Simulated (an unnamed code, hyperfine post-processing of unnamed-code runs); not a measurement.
# LiMnF3: isotropic lines and sites in a paramagnetic 7Li spectrum

Calculated values: DFT, r2SCAN, plane-wave PAW, default files (PAW set soft_2), collinear spin, scalar-relativistic (unnamed code), contact and point-dipole shifts scaled to 330 K with Θ = 0 K (a pure Curie law); spin-only moments, above the ordering temperature.

```
Mn F Li
1.0
     5.20247    0.00000    0.00000
    -2.60123    4.50547    0.00000
     0.00000    0.00000    4.86105
Mn F Li
2 6 2
Direct
  0.33333 0.66667 0.75000
  0.66667 0.33333 0.25000
  0.00000 0.31110 0.50000
  0.68890 0.68890 0.50000
  0.68890 0.00000 0.00000
  0.31110 0.00000 0.50000
  0.31110 0.31110 0.00000
  0.00000 0.68890 0.00000
  0.00000 0.00000 0.25000
  0.00000 0.00000 0.75000
```

7Li MAS at 9.4 T (155.6 MHz), 40 kHz, 330 K; contact and dipolar shift alone, no orbital or quadrupolar part; lines under 1.5 % of the strongest are left out. Lines of the NMR spectrum (strongest = 100):

```
position (ppm)  intensity
       -1785.4        2.1
       -1528.3        6.2
       -1271.2         15
       -1014.0         26
        -756.9         38
        -499.7         19
        -242.6         39
          14.6         31
         271.7         24
         528.9         57
         786.0        100
        1043.2         79
        1300.3         21
        1557.4        4.3
```

Q: Find the isotropic shifts among the lines and assign them to the Li sites.

Sidebands are spaced by 257 ppm (the spinning rate over the resonance of 155.6 MHz). An isotropic line need not be the tallest: it is the area-weighted centre of its own family of sidebands, and the one that stays put when the rate is changed. Isotropic shifts: 272 ppm for atom 9 and the 1 atom equivalent to it (9 Mn through links of 91° (6) and 134° (6)), reduced anisotropy -1756 ppm.

Measured cost of this study's runs, whether or not they are used above (unnamed code, LiMnF3, 10 atoms, k-mesh 5×5×5), all on 4 threads of Arm Neoverse V2, shared host:

| run | level | charge | cutoff | runs | wall time |
| --- | --- | --- | --- | --- | --- |
| relaxation of atoms and fields at the nuclei | r2SCAN, spin-polarised | 0 | 500 eV | 1 | 24 s |
| SCF and fields at the nuclei | r2SCAN, spin-polarised | 0 | 500 eV | 2 | 19 to 20 s each |
| SCF and fields at the nuclei | PBEsol+U, spin-polarised | 0 | 420 eV | 2 | 6 to 6.8 s each |
| SCF and fields at the nuclei (altered settings) | r2SCAN, spin-polarised | +1 | 699.3 eV | 1 | 23 s |
| SCF and fields at the nuclei (altered settings) | r2SCAN, spin-polarised | 0 | 500 eV | 1 | 17 s |

[Logs are printed without paths, hosts, clocks, repeated set-up lines and the standing remarks that a program may print on its own settings, such as how far it seeks lower states.]

[Hosts, paths, dates, database ids (printed as entryN), source tags and the programs' standing remarks are cut or masked in the printed files.]
